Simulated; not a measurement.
ethyl acetate (C₄H₈O₂), singlet, geometry from GFN2-xTB; CCSD(T)/STO-3G.

The input:
Input for the program:
```yaml
crystal:
  periodic: [false, false, false]
  atoms:
    - {symbol: C, position_ang: [2.15141678, -0.65506723, -0.06480777]}
    - {symbol: C, position_ang: [1.35685148, 0.62716029, -0.26658127]}
    - {symbol: O, position_ang: [0.02889544, 0.35421882, -0.71735808]}
    - {symbol: C, position_ang: [-0.88226257, 0.04545836, 0.21217527]}
    - {symbol: C, position_ang: [-2.21334633, -0.25876379, -0.42439659]}
    - {symbol: O, position_ang: [-0.65687015, 0.01512663, 1.39260035]}
    - {symbol: H, position_ang: [1.69987838, -1.25011924, 0.72520772]}
    - {symbol: H, position_ang: [2.16632352, -1.23748223, -0.98299917]}
    - {symbol: H, position_ang: [3.17123861, -0.41088774, 0.21820892]}
    - {symbol: H, position_ang: [1.30280230, 1.18978452, 0.67126083]}
    - {symbol: H, position_ang: [1.79999291, 1.24691162, -1.04878491]}
    - {symbol: H, position_ang: [-3.01450680, 0.02907698, 0.24983640]}
    - {symbol: H, position_ang: [-2.27598222, -1.33164331, -0.59766200]}
    - {symbol: H, position_ang: [-2.30190509, 0.25686981, -1.37534366]}
basis:
  gaussian:
    orbitals: STO-3G
magnetization: {spin_polarized: false}
correlation: {method: ccsd_t}
```

The log (banner, timings and long lists left out):

```
Functional definition: HF
546 factors; integrals over basis functions are off by at most 3.6e-5 eV
mean field evaluation 1: about -8211.8550 eV, gradient 3.8e1 eV
mean field evaluation 2: about -8212.1986 eV, gradient 3.8e1 eV
mean field evaluation 4: about -8216.9041 eV, gradient 3.3e0 eV
mean field evaluation 8: about -8216.9731 eV, gradient 2.6e-2 eV
mean field evaluation 16: about -8216.5382 eV, gradient 3.3e0 eV
mean field -8216.96792156 eV, -301.9680014565 hartree, gradient 9.8e-7 eV, S^2 0.000000; 0 other end points of the search recorded, 0 dependent functions left out; unrestricted orbitals would lower it
6 core orbitals not correlated
reference -8216.96792156 eV, -301.9680014565 hartree; 18, 18 occupied and 14, 14 virtual orbitals, 546 factors
second order -8.25161477 eV of doubles, -0.00000000 eV of singles
cycle   1  -9.41367252 eV  change    -1.2e0 eV  update   1.1e-1
cycle   2  -10.00948611 eV  change   -6.0e-1 eV  update   3.6e-2
cycle   3  -10.17811592 eV  change   -1.7e-1 eV  update   1.6e-2
cycle   4  -10.19031626 eV  change   -1.2e-2 eV  update   3.3e-3
cycle   5  -10.18997115 eV  change    3.5e-4 eV  update   9.8e-4
cycle   6  -10.18905474 eV  change    9.2e-4 eV  update   2.7e-4
cycle   7  -10.18894246 eV  change    1.1e-4 eV  update   9.2e-5
cycle   8  -10.18892157 eV  change    2.1e-5 eV  update   3.4e-5
perturbative correction -0.22887488 eV, -0.0084109966 hartree
Total energy: -8227.38571801 eV, -302.3508484145 hartree
```
